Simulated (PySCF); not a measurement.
Gas-phase reaction: C3H4 (propyne) + CH4 + 4 HCHO (formaldehyde) ⇌ 4 CH3CHO (ethanal)

Computed with PySCF and rigid-rotor harmonic-oscillator thermochemistry at 1 bar. Table values come from the NASA 1993 polynomials. † marks an energy on the PBE0/def2-TZVP geometry and frequencies; other levels use their own. MP2 freezes the core. 6-31G* has spherical d functions here. All species are closed-shell singlets. B3LYP is the form with VWN-RPA correlation. MP2 isn't extrapolated to the basis-set limit; its ΔH°(298 K) is -344.1 kJ in def2-SVP and -335.9 kJ in def2-TZVPP. The harmonic model lacks anharmonicity and excited electronic states, which grow with temperature; levels with a mode under 35 cm⁻¹ are left out. Internal rotation in CH3CHO (ethanal) is treated as a harmonic vibration of one conformer, which makes the entropy rough.

| level | ΔH°(298 K), kJ | minus table | ΔG°(1800 K), kJ |
|---|---|---|---|
| table | -340.4 | - | 112.1 |
| B3LYP/6-31G* | -360.2 | -19.8 | 86.6 |
| MP2/def2-TZVPP† | -335.9 | 4.5 | 108.8 |
| PBE/def2-SVP | -391.4 | -51.0 | 48.6 |
| PBE/def2-TZVP† | -364.6 | -24.2 | 80.1 |
| PBE0/def2-SVP† | -407.8 | -67.4 | 37.0 |
| ωB97X-V/def2-TZVP† | -371.1 | -30.7 | 73.6 |
